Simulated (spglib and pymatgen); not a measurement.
KPrPdO3 in C2/m

Space group C2/m (No. 12); a = 13.4435 Å, b = 3.9897 Å, c = 7.5907 Å, α = γ = 90.00°, β = 105.11°

```
atom  site  symmetry       x       y       z
----  ----  --------  ------  ------  ------
K       4i         m  0.3567  0.0000  0.4346
Pr      4i         m  0.1496  0.5000  0.0796
Pd      4i         m  0.0065  0.0000  0.7724
O       4i         m  0.3318  0.5000  0.1340
O       4i         m  0.1521  0.0000  0.2806
O       4i         m  0.4933  0.0000  0.1903
```

Generate every atomic position in the conventional cell.

24 atoms, in fractional coordinates:

```csv
atom,x,y,z
K,0.1433,0.5000,0.5654
K,0.3567,0.0000,0.4346
K,0.6433,0.0000,0.5654
K,0.8567,0.5000,0.4346
Pr,0.1496,0.5000,0.0796
Pr,0.3504,0.0000,0.9204
Pr,0.6496,0.0000,0.0796
Pr,0.8504,0.5000,0.9204
Pd,0.0065,0.0000,0.7724
Pd,0.4935,0.5000,0.2276
Pd,0.5065,0.5000,0.7724
Pd,0.9935,0.0000,0.2276
O,0.1682,0.0000,0.8660
O,0.3318,0.5000,0.1340
O,0.6682,0.5000,0.8660
O,0.8318,0.0000,0.1340
O,0.1521,0.0000,0.2806
O,0.3479,0.5000,0.7194
O,0.6521,0.5000,0.2806
O,0.8479,0.0000,0.7194
O,0.0067,0.5000,0.8097
O,0.4933,0.0000,0.1903
O,0.5067,0.0000,0.8097
O,0.9933,0.5000,0.1903
```

Structure: Materials Project mp-560569, relaxed with DFT. Analysis: spglib and pymatgen, 0.01 Å.
